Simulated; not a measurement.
A self-consistent single point of Ni (Fm-3m, 1 atom in the cell) with the unnamed code.

Level of theory: PBE, PAW files (plane waves; the unnamed code).

The change in words: lattice scaled by 0.98; kpoints.mp_grid.grid: 16 16 16 → 26 26 26; scf.occupations.width: 0.0073 Ry → 0.0037 Ry. Reference geometry:
```yaml
crystal:
  lattice:
    - [0.00000, 1.75472, 1.75472]
    - [1.75472, 0.00000, 1.75472]
    - [1.75472, 1.75472, 0.00000]
  atoms:
    - { symbol: Ni, position: [0.00000, 0.00000, 0.00000], spin: 1.0 }
```
(The spins are starting values, not results.)

Reference input (self-consistent single point, DFT, PBE, plane waves, PAW files): basis.ecutwfc = 30.9 Ry; kpoints.mp_grid.grid = 16 16 16; hamiltonian.xc = pbe; hamiltonian.pseudopotentials = {kind: paw} (the program's default PAW files); magnetization.spin_polarized = true; scf.occupations.method = gaussian; scf.occupations.width = 0.0073 Ry. This run's input differs from it in these lines:

Input for the unnamed code:
```diff
@@ -2,5 +2,5 @@
   lattice:
-    - [0.000000, 1.754720, 1.754720]
-    - [1.754720, 0.000000, 1.754720]
-    - [1.754720, 1.754720, 0.000000]
+    - [0.000000, 1.719626, 1.719626]
+    - [1.719626, 0.000000, 1.719626]
+    - [1.719626, 1.719626, 0.000000]
   atoms:
@@ -10,3 +10,3 @@
 kpoints:
-  mp_grid: { grid: [16, 16, 16] }
+  mp_grid: { grid: [26, 26, 26] }
 hamiltonian:
@@ -17,3 +17,3 @@
 scf:
-  occupations: { method: gaussian, width: 0.0073 Ry }
+  occupations: { method: gaussian, width: 0.0037 Ry }
 output:
```

Output (repeated stretches shortened):

```
SCF iter   1: F=—  HF=-5839.030534 eV  |F-HF|=—  |Δ(HF+E_count)|=         —  Δρ=6.64e-2 (↑6.64e-2 ↓6.20e-2)  dr2=9.13e-1  dr2_m=1.21e-2  M=0.797 μB ∫|m|=0.851 μB  β_m=0.30  ethr=3.10e-3  ⟨swp⟩=3.4  Hψ=62673  notcnv=0
Mixer restart at iter 1: flushing history
all-band conjugate gradients solve this SCF's bands
preconditioner: auto → none
   [... lines left out ...]
SCF iter  17: F=-5839.691161 eV  HF=-5839.691161 eV  |F-HF|=1.97e-9  |Δ(HF+E_count)|=   1.46e-7  Δρ=1.28e-5 (↑3.99e-6 ↓1.28e-5)  dr2=5.39e-9  dr2_m=6.30e-9  M=0.605 μB ∫|m|=0.688 μB  β_m=0.98  ethr=3.45e-9  ⟨swp⟩=2.4  Hψ=18218  notcnv=0  defer=652
SCF iter  18: F=-5839.691161 eV  HF=-5839.691161 eV  |F-HF|=2.44e-10  |Δ(HF+E_count)|=  8.79e-10  Δρ=1.75e-6 (↑6.89e-7 ↓1.75e-6)  dr2=3.39e-10  dr2_m=3.25e-11  M=0.605 μB ∫|m|=0.688 μB  ethr=3.00e-11  ⟨swp⟩=3.9  Hψ=50765  notcnv=0
SCF 1 converged in 18 iterations: F = -5839.691161 eV  dr2 = 3.39e-10
Magnetization: 0.6051 μB (9.3025 up, 8.6975 down)
Absolute magnetization: 0.6891 μB (∫|ρ↑−ρ↓|, with the PAW one-centre terms)
Spin contamination: 0.0059 ħ² per cell (⟨S²⟩ above its minimum at these occupations)
Per-site moments (μB) at R_I (Å): [(0.6409432118676255, 1.003166344706376)]
Free energy (F): -5839.691161 eV
Internal energy: -5839.688905 eV  (E = F + TS)
E sigma→0 (E₀):  -5839.690033 eV
Entropy (-TS):   -0.002256 eV (-2.256 meV/atom)
Fermi energy:    19.534634 eV
--- Forces (eV/Å), atoms counted from 1 ---
  atom   1  Ni    -0.00000000     0.00000000     0.00000000
--- Stress (GPa, compression-positive) ---
       15.955527       0.000000       0.000000
        0.000000      15.955527      -0.000000
       -0.000000      -0.000000      15.955527
  P = ⅓ Tr σ = 15.9555 GPa (159.555 kbar)
  The stress holds the Pulay correction. Without it, at fixed plane waves, as pw.x and ABINIT print it: P = 15.8239 GPa
```

The run converged in 18 iterations. Against the reference run the free energy goes up by 36.9 meV/atom, the pressure goes from 1.40 to 15.96 GPa and the size of the net moment moves little (0.60 to 0.61 μB/atom).

The starting cell has typed, rounded lattice constants, without a prior relaxation at this level. Its lattice was rescaled by up to half a per cent. For this run, on top of that: lattice scaled by 0.98. With one magnetic atom in the cell only a parallel order is possible. With a pressure of about 16 GPa the cell is away from its equilibrium volume at this level. The unnamed code's pressure includes its estimate of the finite-basis (Pulay) stress.
